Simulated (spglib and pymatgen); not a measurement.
## Sr$_{2}$FeH$_{6}$ structure problem

Space group Fm-3m (No. 225); a = 7.415 Å, b = 7.415 Å, c = 7.415 Å, α = 90.00°, β = 90.00°, γ = 90.00°

```csv
atom,site,symmetry,x,y,z
Sr,8c,-43m,0.2500,0.2500,0.2500
Fe,4a,m-3m,0.0000,0.0000,0.0000
H,24e,4m.m,0.0000,0.0000,0.2175
```

Task: List the spots of the zero-order Laue zone for the beam along [101].

Result: one of each Friedel pair, out to 0.66 1/Å (kinematic intensities, thin crystal, no double diffraction; above 0.5 % of the strongest):

```csv
hkl,g (1/Å),d (Å),I (%)
1 1 -1,0.234,4.281,19
1 -1 -1,0.234,4.281,19
020,0.270,3.708,36
2 0 -2,0.381,2.622,100
1 3 -1,0.447,2.236,5.7
1 -3 -1,0.447,2.236,5.7
2 2 -2,0.467,2.141,25
2 -2 -2,0.467,2.141,25
040,0.539,1.854,71
3 1 -3,0.588,1.701,2.6
3 -1 -3,0.588,1.701,2.6
2 4 -2,0.661,1.514,34
2 -4 -2,0.661,1.514,34
```

Coordinates from mp-1078746 of the Materials Project (computed, not measured). Worked out with spglib and pymatgen to 0.01 Å.
